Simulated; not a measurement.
# Habitual settings against a tight run: Li₂Sn₂Au (P1, 10 atoms in the cell)

Self-consistent single point.

```yaml
crystal:
  lattice:
    - [-2.28414, 2.28414, 9.95043]
    - [2.28414, -2.28414, 9.95043]
    - [2.28414, 2.28414, -9.95043]
  atoms:
    - { symbol: Li, position: [0.42562, 0.93510, 0.49523] }
    - { symbol: Li, position: [0.67236, 0.64788, 0.97158] }
    - { symbol: Li, position: [0.30277, 0.32119, 0.97944] }
    - { symbol: Li, position: [0.05389, 0.58664, 0.49883] }
    - { symbol: Sn, position: [0.82893, 0.80859, 0.97488] }
    - { symbol: Sn, position: [0.58241, 0.08042, 0.52019] }
    - { symbol: Sn, position: [0.95301, 0.43307, 0.53396] }
    - { symbol: Sn, position: [0.18816, 0.16466, 0.01017] }
    - { symbol: Au, position: [0.47207, 0.52589, 0.99144] }
    - { symbol: Au, position: [0.27078, 0.74656, 0.52428] }
```

Computed with PBEsol, default PAW files made with PBE (plane waves).

Base settings: basis.ecutwfc = 30.9 Ry; kpoints.mp_grid.grid = 4 4 5; hamiltonian.xc = pbesol; hamiltonian.pseudopotentials = {kind: paw} (the program's default PAW files); scf.occupations.method = cold; scf.occupations.width = 0.0147 Ry.

Tight run (finer mesh or higher cutoff; not a proven limit): basis.ecutwfc: 30.9 Ry → 43.4 Ry; kpoints.mp_grid.grid: 4 4 5 → 6 6 7; scf.convergence.dr2_threshold: default (1e-07 eV) → 1e-09 eV. It gave Fermi level (on the code's own zero) 9.31 eV; pressure 0.28 GPa; largest force (vector length) 1.767 eV/Å.

Quick runs, as changes from the base:
- A: the base itself
- B: basis.ecutwfc: 30.9 Ry → 21.7 Ry; kpoints.mp_grid.grid: 4 4 5 → 4 4 4; scf.occupations.method: cold → fermi_dirac
- C: basis.ecutwfc: 30.9 Ry → 18.4 Ry; kpoints.mp_grid.grid: 4 4 5 → 6 6 6; scf.convergence.dr2_threshold: default (1e-07 eV) → 0.001 eV
- D: basis.ecutwfc: 30.9 Ry → 18.4 Ry; kpoints.mp_grid.grid: 4 4 5 → 1 1 1; kpoints.mp_grid.shift: default → 0.5 0.5 0.5
- E: kpoints.mp_grid.grid: 4 4 5 → 4 4 4; scf.occupations.width: 0.0147 Ry → 0.01 Ry; kpoints.mp_grid.shift: default → 0.5 0.5 0.5
- F: basis.ecutwfc: 30.9 Ry → 15.4 Ry; kpoints.mp_grid.grid: 4 4 5 → 2 2 2; hamiltonian.xc: pbesol → lda; scf.occupations.width: 0.0147 Ry → 0.01 Ry [LDA (PW92)]

Energies are extrapolated to zero smearing width, which holds to low order in the width alone.

Dashes: time of B, D, F, under 30 s; energy of F, another energy zero.

† marks runs with another functional, U, potentials or spin treatment: their distance from the tight run is not a convergence error alone.

The count of work is k-points × plane waves × bands × iterations; it is no time. Core times come from one kind of shared machine and are given to one figure; runs under 30 s give none.

Pressures in the table are the program's without its Pulay estimate, at a fixed set of plane waves; the tight run's value above holds the estimate.

The starting cell comes from a database of computed structures (which also holds hypothetical and non-ambient phases and stackings), without a prior relaxation at this level. Its atoms were displaced at random from the sites of space group no. 141. In the base run, forces exceed 1 eV/Å.

| run | energy less tight (meV/atom) | pressure less tight (GPa) | largest miss in a force vector (eV/Å) | count of work / tight | core time / tight (rough) |
|---|---|---|---|---|---|
| A | 3.6 | 0.02 | 0.033 | 0.15 | 0.1 |
| B | 60.8 | -4.11 | 0.053 | 0.091 | – |
| C | 490.4 | -27.89 | 0.175 | 0.15 | 0.3 |
| D | 1785.8 | -19.20 | 1.234 | 0.0048 | – |
| E | 6.0 | -0.11 | 0.073 | 0.11 | 0.1 |
| F† | – | -122.27 | 0.801 | 0.018 | – |

Among the runs at the tight run's level, the energy misses run from 3.6 to 1785.8 meV/atom.

Keys are those of the program.
